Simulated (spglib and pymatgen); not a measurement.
Space group C2/m (No. 12); a = 12.7693 Å, b = 7.9085 Å, c = 9.2509 Å, α = γ = 90.00°, β = 132.91°

```
atom  site  symmetry       x       y       z
----  ----  --------  ------  ------  ------
Ti      4h         2  0.5000  0.2157  0.5000
Ti      4i         m  0.2524  0.0000  0.0194
Ti      2a       2/m  0.0000  0.0000  0.0000
Te      4i         m  0.0487  0.5000  0.3234
Te      8j         1  0.2065  0.2544  0.1721
Te      4i         m  0.0344  0.0000  0.3350
```

**Question.** Generate every atomic position in the conventional cell.

**Answer.** 26 atoms, in fractional coordinates:

```json
[
 {"atom": "Ti", "x": "0.0000", "y": "0.2843", "z": "0.5000"},
 {"atom": "Ti", "x": "0.0000", "y": "0.7157", "z": "0.5000"},
 {"atom": "Ti", "x": "0.5000", "y": "0.2157", "z": "0.5000"},
 {"atom": "Ti", "x": "0.5000", "y": "0.7843", "z": "0.5000"},
 {"atom": "Ti", "x": "0.2476", "y": "0.5000", "z": "0.9806"},
 {"atom": "Ti", "x": "0.2524", "y": "0.0000", "z": "0.0194"},
 {"atom": "Ti", "x": "0.7476", "y": "0.0000", "z": "0.9806"},
 {"atom": "Ti", "x": "0.7524", "y": "0.5000", "z": "0.0194"},
 {"atom": "Ti", "x": "0.0000", "y": "0.0000", "z": "0.0000"},
 {"atom": "Ti", "x": "0.5000", "y": "0.5000", "z": "0.0000"},
 {"atom": "Te", "x": "0.0487", "y": "0.5000", "z": "0.3234"},
 {"atom": "Te", "x": "0.4513", "y": "0.0000", "z": "0.6766"},
 {"atom": "Te", "x": "0.5487", "y": "0.0000", "z": "0.3234"},
 {"atom": "Te", "x": "0.9513", "y": "0.5000", "z": "0.6766"},
 {"atom": "Te", "x": "0.2065", "y": "0.2544", "z": "0.1721"},
 {"atom": "Te", "x": "0.2065", "y": "0.7456", "z": "0.1721"},
 {"atom": "Te", "x": "0.2935", "y": "0.2456", "z": "0.8279"},
 {"atom": "Te", "x": "0.2935", "y": "0.7544", "z": "0.8279"},
 {"atom": "Te", "x": "0.7065", "y": "0.2456", "z": "0.1721"},
 {"atom": "Te", "x": "0.7065", "y": "0.7544", "z": "0.1721"},
 {"atom": "Te", "x": "0.7935", "y": "0.2544", "z": "0.8279"},
 {"atom": "Te", "x": "0.7935", "y": "0.7456", "z": "0.8279"},
 {"atom": "Te", "x": "0.0344", "y": "0.0000", "z": "0.3350"},
 {"atom": "Te", "x": "0.4656", "y": "0.5000", "z": "0.6650"},
 {"atom": "Te", "x": "0.5344", "y": "0.5000", "z": "0.3350"},
 {"atom": "Te", "x": "0.9656", "y": "0.0000", "z": "0.6650"}
]
```

The structure is the DFT-relaxed one (GGA, GGA+U or r2SCAN) of Materials Project entry mp-1208221. (spglib and pymatgen; tolerance 0.01 Å.)
